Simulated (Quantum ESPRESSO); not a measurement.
Field gradients of MgTlF₃ from the PAW reconstruction of the field gradient on a scalar-relativistic PBE ground state (a modified build of Quantum ESPRESSO, JTH datasets). The input of pw.x:

```
&CONTROL
  calculation = 'scf'
  prefix = 'x'
  pseudo_dir = './pseudo'
  outdir = './out'
  tprnfor = .true.
/
&SYSTEM
  ibrav = 0
  nat = 5
  ntyp = 3
  ecutwfc = 45
  ecutrho = 180
  occupations = 'fixed'
  nbnd = 26
/
&ELECTRONS
  conv_thr = 1e-11
/
ATOMIC_SPECIES
Mg 24.305 Mg.GGA_PBE-JTH.UPF
Tl 204.380 Tl.GGA_PBE-JTH.UPF
F 18.998 F.GGA_PBE-JTH.UPF
CELL_PARAMETERS angstrom
    4.077040000000     0.000000000000     0.000000000000
    0.000000000000     2.883305000000     2.881545000000
    0.000000000000    -2.883305000000     2.881545000000
ATOMIC_POSITIONS crystal
Mg     0.000000000000     0.499220000000     0.499220000000
Tl     0.500000000000     0.997750000000     0.997750000000
F      0.500000000000     0.497410000000     0.497410000000
F      0.000000000000     0.998260000000     0.497360000000
F      0.000000000000     0.497360000000     0.998260000000
K_POINTS automatic
6 6 6 0 0 0
```
The geometry is a computed Materials Project entry, not a measured one. It is MgTlF3 in Amm2; whether this form has been observed was not checked. Stability against distortions was not tested.

Vzz is the sum of three terms, each taken along its main axis: the smooth valence density, the ions (nucleus and frozen core) with the augmentation charges of all other spheres, and the all-electron minus smooth density in the atom's own sphere. The split hangs on the datasets.  Cores are frozen. Against all-electron runs on small test molecules, this scheme's |Vzz| missed by −6 to +4 % (−29 % in KF) on F.

| site | smooth valence density | ions and other spheres | own sphere | Vzz (a.u.) |
|---|---|---|---|---|
| F1 (atom 3) | -0.161 | 0.242 | ? | ? |
| F2 (atoms 4, 5) | -0.161 | 0.242 | ? | ? |

**Question.** What belongs in the gaps?

**Answer.** 
- F1 (atom 3), own sphere: 0.394
- F1 (atom 3), Vzz (a.u.): 0.476
- F2 (atoms 4, 5), own sphere: 0.394
- F2 (atoms 4, 5), Vzz (a.u.): 0.476
